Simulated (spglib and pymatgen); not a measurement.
Space group P6₃/mmc (No. 194); a = 3.8186 Å, b = 3.8186 Å, c = 6.6542 Å, α = 90.00°, β = 90.00°, γ = 120.00°

| atom | site | symmetry | x | y | z |
|---|---|---|---|---|---|
| Ba | 2c | -6m2 | 0.3333 | 0.6667 | 0.2500 |
| O | 2a | -3m. | 0.0000 | 0.0000 | 0.0000 |

### Question
Do the factor-group analysis of the Γ-point phonons.

### Answer
Point group 6/mmm, 4 atoms in the primitive cell, 12 modes. Γ = B1g + E2g + 2A2u + B2u + 2E1u + E2u. Acoustic: A2u + E1u. IR active: A2u + E1u. Raman active: E2g. Silent: B1g + B2u + E2u. (Labels as in phonopy's character tables, standard setting.)

Structure: Materials Project mp-1008500, relaxed with DFT. By spglib and pymatgen, symprec 0.01 Å.
